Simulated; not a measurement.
All values below come from frozen-core CCSD(T)/cc-pVTZ // PBE0-D3(BJ)/def2-TZVP.

Input for the program:
```yaml
crystal:
  periodic: [false, false, false]
  atoms:
    - { symbol: O, position_ang: [1.95353, 0.164422, 0.157299] }
    - { symbol: C, position_ang: [0.814789, 0.035909, 0.07282] }
    - { symbol: C, position_ang: [-0.563283, -0.0671, -0.041192] }
    - { symbol: O, position_ang: [-1.238756, 0.940646, -0.322987] }
    - { symbol: H, position_ang: [-0.96628, -1.073876, 0.13406] }
basis:
  gaussian: { orbitals: cc-pVTZ }
correlation:
  method: ccsd_t
magnetization:
  spin_polarized: true
  initial_magnetization: 1
```

Output:

```
Functional definition: HF
807 factors; integrals over basis functions are off by at most 1.1e-3 eV
mean field evaluation 1: about -6147.1988 eV, gradient 3.1e1 eV
mean field evaluation 2: about -6147.2025 eV, gradient 3.1e1 eV
mean field evaluation 4: about -6151.0544 eV, gradient 3.2e0 eV
mean field evaluation 8: about -6151.3616 eV, gradient 5.3e-1 eV
mean field evaluation 16: about -6151.3727 eV, gradient 1.7e-6 eV
mean field evaluation 32: about -6149.4420 eV, gradient 1.1e-1 eV
mean field evaluation 64: about -6149.4904 eV, gradient 4.4e-3 eV
mean field evaluation 96: about -6149.4851 eV, gradient 4.8e-2 eV
mean field -6151.37272834 eV, -226.0587782162 hartree, gradient 1.7e-6 eV, S^2 0.842324; 2 other end points of the search recorded, 0 dependent functions left out
determinant -6151.37272834 eV, -226.0587782162 hartree, with singles and doubles -6171.67076232 eV, -226.8047172064 hartree
determinant -6149.49035277 eV, -225.9896021899 hartree, with singles and doubles -6169.75640367 eV, -226.7343658237 hartree
determinant -6149.44343172 eV, -225.9878778732 hartree, with singles and doubles -6169.35521953 eV, -226.7196225785 hartree
4 core orbitals not correlated
reference -6151.37272834 eV, -226.0587782162 hartree; 11, 10 occupied and 119, 120 virtual orbitals, 807 factors
second order -19.81894777 eV of doubles, -0.00000000 eV of singles
cycle   1  -20.16274379 eV  change    -1.9e0 eV  update   2.4e-2
cycle   2  -20.22302109 eV  change   -6.0e-2 eV  update   6.1e-3
cycle   3  -20.21869198 eV  change    4.3e-3 eV  update   3.2e-3
cycle   4  -20.22183522 eV  change   -3.1e-3 eV  update   1.8e-3
cycle   5  -20.22406754 eV  change   -2.2e-3 eV  update   9.5e-4
cycle   6  -20.22530577 eV  change   -1.2e-3 eV  update   4.5e-4
cycle   7  -20.22559531 eV  change   -2.9e-4 eV  update   1.6e-4
cycle   8  -20.22568005 eV  change   -8.5e-5 eV  update   8.0e-5
cycle   9  -20.22563427 eV  change    4.6e-5 eV  update   3.8e-5
cycle  10  -20.22560145 eV  change    3.3e-5 eV  update   1.8e-5
cycle  11  -20.22561019 eV  change   -8.7e-6 eV  update   7.8e-6
perturbative correction -0.96081686 eV, -0.0353093684 hartree
Total energy: -6172.55915539 eV, -226.8373650498 hartree
```

Cost: roughly 120 core-seconds.
